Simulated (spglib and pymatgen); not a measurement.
# CeSnPt: a form to analyse

A powder of CeSnPt is hexagonal.

Simulated powder pattern, Cu Kα, λ = 1.54184 Å (kinematic, ideal powder, no thermal factors, no anomalous dispersion; the 18 strongest lines at most, above 1 %, up to 2θ = 90°):

```csv
2θ (°),I/Imax (%)
23.68,19
25.50,12
32.18,67
35.08,100
36.54,31
41.64,40
42.77,43
43.74,28
48.46,9.5
55.55,9.3
58.26,15
61.98,25
65.77,11
66.59,31
74.73,11
76.77,8.3
82.36,12
86.54,7.3
```

Question: What lattice and cell parameters give these lines?

Answer: Centring P, a = 7.514 Å, b = 7.514 Å, c = 4.139 Å, α = 90.00°, β = 90.00°, γ = 120.00°. Lines: 23.68° (1 1 -2 0), 25.50° (1 0 -1 1), 32.18° (1 1 -2 1), 35.08° (2 0 -2 1), 36.54° (2 1 -3 0), 41.64° (3 0 -3 0), 42.77° (2 1 -3 1), 43.74° (0002), 48.46° (2 2 -4 0), 55.55° (3 1 -4 1), 58.26° (2 1 -3 2), 61.98° (3 0 -3 2), 65.77° (4 1 -5 0), 66.59° (3 2 -5 1), 74.73° (2 0 -2 3), 76.77° (5 0 -5 1), 82.36° (4 1 -5 2), 86.54° (5 1 -6 1). The structure behind the pattern has space group P-62m (No. 189); the lines alone need not fix it.

Coordinates from mp-22763 of the Materials Project (computed, not measured). Worked out with spglib and pymatgen to 0.01 Å.
